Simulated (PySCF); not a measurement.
Gas-phase reaction: 6 C3H8 + C2H2 (acetylene) ⇌ 5 C4H10 (n-butane)

Energies from PySCF, thermal terms from the rigid-rotor harmonic-oscillator model, ideal gas at 1 bar. The comparison is the NASA 1993 polynomial table, which mixes measured and estimated data. † marks an energy on the PBE0/def2-TZVP geometry and frequencies. All species are closed-shell singlets.

Levels: a) PBE/def2-TZVP†; b) HF/def2-TZVP†; c) LDA/def2-TZVP†.

Question: Order the levels by the distance of their ΔH°(298 K) from the table for this reaction, closest first.

Answer: a (-4 kJ), b (+42 kJ), c (-95 kJ)

The table gives -229 kJ. The order holds for this reaction alone, and for the 1993 entries, some of which have been revised since.
